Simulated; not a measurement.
Input and output of a self-consistent single point for Se (P1, 3 atoms in the cell) (unnamed code).

Level of theory: PBE (plane waves, PAW; the unnamed code).

The change in words: atoms moved at random. Reference geometry:
```
Se
1.0
    2.21035    -3.82843     0.00000
    2.21035     3.82843     0.00000
    0.00000     0.00000     5.00742
Se
3
Cartesian
  0.49733   0.86140   3.33828
  3.42604   0.00000   0.00000
  0.49733  -0.86140   1.66914
```

Reference input (self-consistent single point, DFT, PBE, plane waves, default PAW files): kpoints.mp_grid.grid = 6 6 5; hamiltonian.xc = pbe; hamiltonian.pseudopotentials = {kind: paw} (the program's default PAW files); scf.occupations.method = fermi_dirac; scf.occupations.width = 0.01 eV. This run's input differs from it in these lines:

Input for the unnamed code:
```diff
@@ -7,5 +7,5 @@
   atoms:
-    - { symbol: Se, position: [0.000000, 0.225000, 0.666667] }
-    - { symbol: Se, position: [0.775000, 0.775000, 0.000000] }
-    - { symbol: Se, position: [0.225000, 0.000000, 0.333333] }
+    - { symbol: Se, position: [0.006947, 0.231020, 0.670886] }
+    - { symbol: Se, position: [0.776373, 0.772775, -0.000392] }
+    - { symbol: Se, position: [0.216680, -0.003795, 0.329506] }
 kpoints:
```

Output (repeated stretches shortened):

```
SCF iter   1: F=—  HF=-16407.218086 eV  |F-HF|=—  |Δ(HF+E_count)|=         —  Δρ=1.21e-3  dr2=7.91e-4  ethr=1.77e-3  ⟨swp⟩=6.2  Hψ=11684  notcnv=0
all-band conjugate gradients solve this SCF's bands
preconditioner: auto → Resta (q_TF=auto, 2.482 Å⁻¹)
SCF iter   2: F=—  HF=-16407.218533 eV  |F-HF|=—  |Δ(HF+E_count)|=   4.47e-4  Δρ=7.44e-4  dr2=2.98e-4  ethr=1.65e-6  ⟨swp⟩=2.0  Hψ=5983  notcnv=0  defer=92
SCF iter   3: F=—  HF=-16407.218872 eV  |F-HF|=—  |Δ(HF+E_count)|=   3.39e-4  Δρ=2.87e-4  dr2=5.09e-5  ethr=6.21e-7  ⟨swp⟩=3.0  Hψ=5152  notcnv=0  defer=92
SCF iter   4: F=—  HF=-16407.218956 eV  |F-HF|=—  |Δ(HF+E_count)|=   8.37e-5  Δρ=6.45e-5  dr2=2.74e-6  ethr=1.06e-7  ⟨swp⟩=2.0  Hψ=3772  notcnv=0  defer=92
SCF iter   5: F=—  HF=-16407.218958 eV  |F-HF|=—  |Δ(HF+E_count)|=   2.25e-6  Δρ=1.42e-5  dr2=2.42e-7  ethr=5.71e-9  ⟨swp⟩=2.0  Hψ=4784  notcnv=0  defer=92
SCF iter   6: F=-16407.218958 eV  HF=-16407.218958 eV  |F-HF|=2.11e-8  |Δ(HF+E_count)|=   2.74e-7  Δρ=5.13e-6  dr2=3.27e-8  ethr=2.08e-10  ⟨swp⟩=7.6  Hψ=11932  notcnv=0
SCF 1 converged in 6 iterations: F = -16407.218958 eV  dr2 = 3.27e-8
Free energy (F): -16407.218958 eV
Internal energy: -16407.218958 eV  (E = F + TS)
E sigma→0 (E₀):  -16407.218958 eV
Fermi energy:    6.941781 eV
--- Forces (eV/Å), atoms counted from 1 ---
  atom   1  Se    -0.07582437     0.05497684    -0.17343361
  atom   2  Se    -0.17145494     0.13621267    -0.11114032
  atom   3  Se     0.24728409    -0.19119363     0.28457302
--- Stress (GPa, compression-positive) ---
        1.071892      -0.419480       0.495763
       -0.419480       0.790729      -0.576425
        0.495763      -0.576426       1.702387
  P = ⅓ Tr σ = 1.1883 GPa (11.883 kbar)
  The stress holds the Pulay correction. Without it, at fixed plane waves, as pw.x and ABINIT print it: P = 1.1796 GPa
```

The run converged in 6 iterations. Against the reference run the free energy goes up by 3.9 meV/atom, the pressure goes from 0.87 to 1.19 GPa, the largest force goes from 0.072 to 0.423 eV/Å and the gap on the mesh goes from 1.335 to 1.223 eV.

The starting cell has typed, rounded lattice constants, without a prior relaxation at this level. Its lattice was rescaled by a random factor within 2.5 % of one. For this run, on top of that: atoms moved at random. The unnamed code's pressure includes its estimate of the finite-basis (Pulay) stress.
